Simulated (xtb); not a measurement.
C$_{2}$H$_{3}$O$_{2}$, charge +1, singlet, at a GFN2-xTB geometry. Base run: GFN2-xTB (xtb).

Geometry (Å):
```xyz
7

C     -0.0440     0.6954     0.0094
C     -0.0646    -0.8300    -0.0279
O      0.9549     1.4062     0.0936
H     -1.0215     1.2041    -0.0439
O     -1.0946    -1.4173    -0.0939
H      0.9297    -1.3080     0.0123
H      1.8609     1.0000     0.1451
```
Charge +1, spin multiplicity 1.
All else is at xtb's defaults.
Base energy -13.36293 Eh.

The base run was repeated with changes; each row names its change, and settings that it needs were set with it.

```csv
change,ΔE vs base (kcal/mol),HOMO-LUMO gap (eV),SCF cycles
base,0.000,1.03,11
file = coord,0.000,1.03,11
etemp = 3000,-2.32,1.29,11
acc = 30,0.000,1.03,8
etemp = 10000,…,…,11
etemp = 10,0.000,1.03,11
alpb = dmso,…,…,10
```

Task: Complete the blanks.

Result: 
- etemp = 10000, ΔE vs base (kcal/mol): -30.36
- etemp = 10000, HOMO-LUMO gap (eV): 1.74
- alpb = dmso, ΔE vs base (kcal/mol): -69.5
- alpb = dmso, HOMO-LUMO gap (eV): 1.26

ALPB and GBSA are two models with their own fitted parameters for each solvent, which aren't always the measured dielectric constant.
